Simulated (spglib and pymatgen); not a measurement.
**Nb₂CuSe₄ structure problem**

A powder of Nb₂CuSe₄ is trigonal.

Simulated powder pattern, Co Kα, λ = 1.79026 Å (kinematic, ideal powder, no thermal factors, no anomalous dispersion; the 18 strongest lines at most, above 1 %, up to 2θ = 90°):

```tsv
2θ (°)	I/Imax (%)
7.38	35
14.79	48
22.26	4.4
29.83	3.6
33.96	70
34.80	7.6
37.22	11
40.99	90
45.82	5.4
51.51	100
60.78	51
61.97	11
62.93	6.6
71.48	8.2
72.58	12
75.93	15
83.65	26
89.94	3.7
```

Question: Assign Miller indices and find the cell.

Answer: Centring P, a = b = 3.539 Å, c = 13.909 Å, α = β = 90.00°, γ = 120.00°. Lines: 7.38° (0001), 14.79° (0002), 22.26° (0003), 29.83° (0004), 33.96° (1 0 -1 0), 34.80° (1 0 -1 1)+(0 1 -1 1), 37.22° (1 0 -1 2)+(0 1 -1 2), 40.99° (1 0 -1 3)+(0 1 -1 3), 45.82° (1 0 -1 4)+(0 1 -1 4), 51.51° (0 1 -1 5)+(1 0 -1 5), 60.78° (1 1 -2 0), 61.97° (0008), 62.93° (1 1 -2 2), 71.48° (2 0 -2 0), 72.58° (0 1 -1 8)+(1 0 -1 8), 75.93° (0 2 -2 3)+(2 0 -2 3), 83.65° (2 0 -2 5)+(0 2 -2 5), 89.94° (1 0 -1 10)+(0 1 -1 10). The structure behind the pattern has space group P3m1 (No. 156); the lines alone need not fix it.

The structure is the DFT-relaxed one (GGA, GGA+U or r2SCAN) of Materials Project entry mp-1220686. Worked out with spglib and pymatgen to 0.01 Å.
